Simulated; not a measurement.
MgO in F-43m

Space group F-43m (No. 216); a = 4.612 Å, b = 4.612 Å, c = 4.612 Å, α = 90.00°, β = 90.00°, γ = 90.00°

| atom | site | symmetry | x | y | z |
|---|---|---|---|---|---|
| O | 4d | -43m | 0.7500 | 0.7500 | 0.7500 |
| Mg | 4a | -43m | 0.0000 | 0.0000 | 0.0000 |

Question: List all atoms of the conventional cell.

Answer: 8 atoms, in fractional coordinates:

```csv
atom,x,y,z
O,0.2500,0.2500,0.7500
O,0.2500,0.7500,0.2500
O,0.7500,0.2500,0.2500
O,0.7500,0.7500,0.7500
Mg,0.0000,0.0000,0.0000
Mg,0.0000,0.5000,0.5000
Mg,0.5000,0.0000,0.5000
Mg,0.5000,0.5000,0.0000
```

The structure was relaxed: PBE, not spin-polarised, no dispersion term. The cell is a decorated prototype, which may or may not be a known phase. (spglib and pymatgen; tolerance 0.01 Å.)
